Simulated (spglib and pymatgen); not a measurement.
CsMgInF6: a form to analyse

This cell was written in a non-standard basis with a shifted origin.

```
CELL_PARAMETERS angstrom
      3.43683    -8.61480    -5.65023
     -1.51851     3.88677    -6.41273
      1.03588     7.76289    -0.33106
ATOMIC_POSITIONS crystal
  Cs 0.79711 0.46864 0.97846
  Cs 0.58367 0.89552 0.05158
  F  0.10815 0.43834 0.99030
  F  0.27263 0.92582 0.03974
  F  0.49158 0.07970 0.36740
  F  0.10815 0.43834 0.61900
  F  0.10773 0.84740 0.59970
  F  0.86441 0.92582 0.63152
  F  0.86441 0.92582 0.00282
  F  0.27263 0.92582 0.41104
  F  0.88920 0.28446 0.66264
  F  0.51637 0.43834 0.02722
  F  0.27305 0.51676 0.43034
  F  0.51637 0.43834 0.39852
  In 0.19039 0.68208 0.51502
  In 0.19039 0.68208 0.01502
  Mg 0.69039 0.18208 0.51502
  Mg 0.19039 0.18208 0.01502
```

Question: Determine the space group and list the independent atoms.

Answer: Orthorhombic, point group mmm, Pearson symbol oI36; the primitive cell holds 18 atoms. Sites, in one of the equivalent choices of origin:

Space group Imma (No. 74); a = 7.517 Å, b = 7.839 Å, c = 10.779 Å, α = β = γ = 90.00°

```tsv
atom	site	symmetry	x	y	z
Cs	4e	mm2	0.0000	0.2500	0.6067
Mg	4c	.2/m.	0.2500	0.2500	0.2500
In	4a	2/m..	0.0000	0.0000	0.0000
F	16j	1	0.2041	0.0644	0.1219
F	4e	mm2	0.0000	0.7500	0.0827
F	4e	mm2	0.0000	0.2500	0.3012
```

Coordinates from mp-1225951 of the Materials Project (computed, not measured). (spglib and pymatgen; tolerance 0.01 Å.)
